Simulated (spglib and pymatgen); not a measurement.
Space group P6/mmm (No. 191); a = b = 5.0852 Å, c = 7.8665 Å, α = β = 90.00°, γ = 120.00°

```csv
atom,site,symmetry,x,y,z
Ho,1a,6/mmm,0.0000,0.0000,0.0000
Co,6i,2mm,0.5000,0.5000,0.2506
Ge,2c,-6m2,0.3333,0.6667,0.0000
Ge,2d,-6m2,0.3333,0.6667,0.5000
Ge,2e,6mm,0.0000,0.0000,0.3444
```

In the conventional cell, repeated periodically, the Co atom at (0.5000, 0.5000, 0.2506) of the first cell is replaced by Sc; no atom relaxes.

Task: Give the symmetry of the changed crystal and its independent sites.

Result: Orthorhombic, point group mm2 (order 4, from 24), Pearson symbol oS26. Sites in one of the equivalent settings:

Space group Cmm2 (No. 35); a = 5.0852 Å, b = 8.8079 Å, c = 7.8665 Å, α = β = γ = 90.00°

| atom | site | symmetry | x | y | z |
|---|---|---|---|---|---|
| Ho | 2a | mm2 | 0.0000 | 0.0000 | 0.0000 |
| Co | 2b | mm2 | 0.0000 | 0.5000 | 0.2506 |
| Sc | 2b | mm2 | 0.0000 | 0.5000 | 0.7494 |
| Co | 4c | ..2 | 0.2500 | 0.2500 | 0.2506 |
| Co | 4c | ..2 | 0.2500 | 0.2500 | 0.7494 |
| Ge | 4e | m.. | 0.0000 | 0.3333 | 0.0000 |
| Ge | 4e | m.. | 0.5000 | 0.1667 | 0.5000 |
| Ge | 2a | mm2 | 0.0000 | 0.0000 | 0.3444 |
| Ge | 2a | mm2 | 0.0000 | 0.0000 | 0.6556 |

The structure is the DFT-relaxed one (GGA, GGA+U or r2SCAN) of Materials Project entry mp-1104175. Analysis: spglib and pymatgen, 0.01 Å.
